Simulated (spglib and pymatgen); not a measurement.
An unreduced description of a crystal follows.

```
BaCu(SeO3)2
1.0
    5.28402     0.00000     0.00000
    5.28402    13.25863     0.00000
   -0.02184    13.25863     8.90799
Ba Cu O Se
4 4 24 8
Direct
  0.59974   0.88222   0.00518
  0.19814   0.28382   0.50518
  0.67974   0.26342   0.12398
  0.27814   0.66502   0.62398
  0.43214   0.50662   0.21478
  0.69854   0.24022   0.71478
  0.17934   0.30702   0.91438
  0.44574   0.04062   0.41438
  0.21724   0.28892   0.20578
  0.25194   0.17752   0.10588
  0.21714   0.28192   0.69128
  0.63244   0.44962   0.14388
  0.84764   0.07132   0.92338
  0.13194   0.49412   0.86468
  0.20474   0.59432   0.26448
  0.23484   0.10822   0.98528
  0.62594   0.36972   0.52328
  0.64304   0.43902   0.64388
  0.67314   0.95292   0.36468
  0.89074   0.03532   0.43788
  0.66064   0.25832   0.42338
  0.03024   0.47592   0.70578
  0.24544   0.09762   0.48528
  0.63054   0.64212   0.28708
  0.74594   0.05312   0.76448
  0.66074   0.26532   0.93788
  0.64234   0.78712   0.60588
  0.31254   0.96012   0.78708
  0.23554   0.76012   0.02328
  0.24734   0.90512   0.34208
  0.56534   0.58712   0.84208
  0.98714   0.51192   0.19128
  0.95074   0.07222   0.02488
  0.50104   0.94622   0.27928
  0.37684   0.60102   0.34988
  0.96854   0.05442   0.52488
  0.90934   0.49282   0.10428
  0.10224   0.87562   0.84988
  0.92714   0.47502   0.60428
  0.77564   0.67162   0.77928
```

Question: Find the space group, the conventional cell and the occupied Wyckoff positions.

Answer: Monoclinic, point group 2/m, Pearson symbol mP40; the primitive cell holds 40 atoms. Sites, in one of the equivalent choices of origin:

Space group P2₁/c (No. 14); a = 5.284 Å, b = 13.259 Å, c = 8.908 Å, α = γ = 90.00°, β = 90.14°

| atom | site | symmetry | x | y | z |
|---|---|---|---|---|---|
| Ba | 4e | 1 | 0.2694 | 0.2008 | 0.1906 |
| Cu | 4e | 1 | 0.2738 | 0.8668 | 0.0998 |
| Se | 4e | 1 | 0.1896 | 0.4911 | 0.2897 |
| Se | 4e | 1 | 0.7653 | 0.3627 | 0.0353 |
| O | 4e | 1 | 0.2865 | 0.3850 | 0.3767 |
| O | 4e | 1 | 0.7831 | 0.3048 | 0.2087 |
| O | 4e | 1 | 0.1305 | 0.9947 | 0.1707 |
| O | 4e | 1 | 0.0601 | 0.1590 | 0.4725 |
| O | 4e | 1 | 0.7064 | 0.0935 | 0.1088 |
| O | 4e | 1 | 0.4135 | 0.7294 | 0.0501 |

The structure is the DFT-relaxed one (GGA, GGA+U or r2SCAN) of Materials Project entry mp-555570. By spglib and pymatgen, symprec 0.01 Å.
